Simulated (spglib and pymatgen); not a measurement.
Space group P2₁/m (No. 11); a = 5.072 Å, b = 9.631 Å, c = 7.516 Å, α = γ = 90.00°, β = 99.80°

```tsv
atom	site	symmetry	x	y	z
La	2e	m	0.0853	0.7500	0.0009
V	2e	m	0.2625	0.2500	0.6525
V	4f	1	0.4400	0.0725	0.3007
O	2e	m	0.0670	0.7500	0.3495
O	2e	m	0.2769	0.2500	0.2736
O	4f	1	0.3873	0.0919	0.5601
O	4f	1	0.2190	0.5122	0.1459
O	2e	m	0.6175	0.7500	0.1223
O	4f	1	0.7133	0.1108	0.2140
```

Do the factor-group analysis of the Γ-point phonons.

Point group 2/m, 26 atoms in the primitive cell, 78 modes. Γ = 22Ag + 17Bg + 17Au + 22Bu. Acoustic: Au + 2Bu. IR active: 16Au + 20Bu. Raman active: 22Ag + 17Bg. Silent: none. (Labels as in phonopy's character tables, standard setting.)

The structure is the DFT-relaxed one (GGA, GGA+U or r2SCAN) of Materials Project entry mp-29855. Worked out with spglib and pymatgen to 0.01 Å.
